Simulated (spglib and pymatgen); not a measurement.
NdSi₃Rh: a form to analyse

A powder of NdSi3Rh is tetragonal.

Simulated powder pattern, Cu Kα, λ = 1.54184 Å (kinematic, ideal powder, no thermal factors, no anomalous dispersion; the 18 strongest lines at most, above 1 %, up to 2θ = 90°):

```csv
2θ (°),I/Imax (%)
18.09,14
22.91,40
29.89,59
34.68,100
35.16,58
42.78,50
47.98,8.1
49.07,11
51.34,19
56.20,48
57.56,6.1
62.09,16
65.02,17
68.98,16
70.43,9.6
73.12,11
73.40,13
88.60,14
```

Question: Index the lines and give the lattice centring and cell parameters.

Answer: Centring I, a = b = 4.228 Å, c = 9.809 Å, α = β = γ = 90.00°. Lines: 18.09° (002), 22.91° (101), 29.89° (110), 34.68° (103), 35.16° (112), 42.78° (200), 47.98° (114), 49.07° (211), 51.34° (105), 56.20° (213), 57.56° (204), 62.09° (220), 65.02° (116), 68.98° (215), 70.43° (310), 73.12° (303), 73.40° (312), 88.60° (323). The structure behind the pattern has space group I4mm (No. 107); the lines alone need not fix it.

Structure: Materials Project mp-1070321, relaxed with DFT. Analysis: spglib and pymatgen, 0.01 Å.
